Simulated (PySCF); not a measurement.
Gas-phase reaction: 3 GeH₄ + 3 C₄H₈ (isobutene) ⇌ Ge₃H₈ + 4 C₃H₇ (n-propyl)

Energies from PySCF, thermal terms from the rigid-rotor harmonic-oscillator model, ideal gas at 1 bar. † marks an energy on the PBE0/def2-TZVP geometry and frequencies; other levels use their own. CCSD(T) freezes the core. Open shells (unrestricted): C₃H₇ (n-propyl) (multiplicity 2); the rest are closed-shell singlets. Ge: all electrons, no relativistic terms. No R ln 2 is added for the mirror-image form of C₃H₇ (n-propyl). CCSD(T) isn't extrapolated to the basis-set limit. The harmonic model lacks anharmonicity and excited electronic states, which grow with temperature; levels with a mode under 35 cm⁻¹ are left out. Internal rotation in C₄H₈ (isobutene), Ge₃H₈, C₃H₇ (n-propyl) is treated as a harmonic vibration of one conformer, which makes the entropy rough.

ΔH° and ΔS° at 298 K: CCSD(T)/def2-SVP† 421 kJ, 18 J/K; PBE/def2-SVP 388 kJ, 15 J/K; PBE0/def2-TZVP 345 kJ, 18 J/K; r2SCAN/def2-TZVP† 324 kJ, 18 J/K; LDA/def2-TZVP† 440 kJ, 18 J/K.

With the heat capacities included, give log10 K (1 bar) at 500, 800, 1000, 1800, 2500 K from CCSD(T)/def2-SVP†, PBE/def2-SVP, PBE0/def2-TZVP, r2SCAN/def2-TZVP†, LDA/def2-TZVP†.


```json
[
 {"T (K)": "500", "CCSD(T)/def2-SVP†": "-42.8", "PBE/def2-SVP": "-39.6", "PBE0/def2-TZVP": "-34.9", "r2SCAN/def2-TZVP†": "-32.7", "LDA/def2-TZVP†": "-44.8"},
 {"T (K)": "800", "CCSD(T)/def2-SVP†": "-26.0", "PBE/def2-SVP": "-24.0", "PBE0/def2-TZVP": "-21.0", "r2SCAN/def2-TZVP†": "-19.7", "LDA/def2-TZVP†": "-27.2"},
 {"T (K)": "1000", "CCSD(T)/def2-SVP†": "-20.3", "PBE/def2-SVP": "-18.8", "PBE0/def2-TZVP": "-16.4", "r2SCAN/def2-TZVP†": "-15.3", "LDA/def2-TZVP†": "-21.3"},
 {"T (K)": "1800", "CCSD(T)/def2-SVP†": "-10.1", "PBE/def2-SVP": "-9.4", "PBE0/def2-TZVP": "-7.9", "r2SCAN/def2-TZVP†": "-7.3", "LDA/def2-TZVP†": "-10.6"},
 {"T (K)": "2500", "CCSD(T)/def2-SVP†": "-6.4", "PBE/def2-SVP": "-6.0", "PBE0/def2-TZVP": "-4.8", "r2SCAN/def2-TZVP†": "-4.4", "LDA/def2-TZVP†": "-6.8"}
]
```
